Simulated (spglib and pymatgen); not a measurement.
## Hg$_{2}$Sb$_{2}$O$_{7}$ in Fd-3m

```cif
data_Hg16O56Sb16
_chemical_formula_sum 'Hg16 Sb16 O56'
_space_group_name_H-M_alt 'Fd-3m :1'
_space_group_IT_number 227
_space_group_name_Hall 'F 4d 2 3 -1d'
_cell_length_a 10.40656
_cell_length_b 10.40656
_cell_length_c 10.40656
_cell_angle_alpha 90.000
_cell_angle_beta 90.000
_cell_angle_gamma 90.000
loop_
_atom_site_label
_atom_site_type_symbol
_atom_site_symmetry_multiplicity
_atom_site_Wyckoff_symbol
_atom_site_fract_x
_atom_site_fract_y
_atom_site_fract_z
_atom_site_occupancy
Hg1 Hg 16 c 0.12500 0.12500 0.12500 1
Sb1 Sb 16 d 0.62500 0.62500 0.62500 1
O1 O 48 f 0.00000 0.00000 0.30512 1
O2 O 8 a 0.00000 0.00000 0.00000 1
```

Question: Decompose the zone-centre vibrations into irreducible representations and say which are IR or Raman active.

Answer: Point group m-3m, 22 atoms in the primitive cell, 66 modes. Γ = A1g + Eg + 2T1g + 4T2g + 3A2u + 3Eu + 8T1u + 4T2u. Acoustic: T1u. IR active: 7T1u. Raman active: A1g + Eg + 4T2g. Silent: 2T1g + 3A2u + 3Eu + 4T2u. (Labels as in phonopy's character tables, standard setting.)

Coordinates from mp-557697 of the Materials Project (computed, not measured). Worked out with spglib and pymatgen to 0.01 Å.
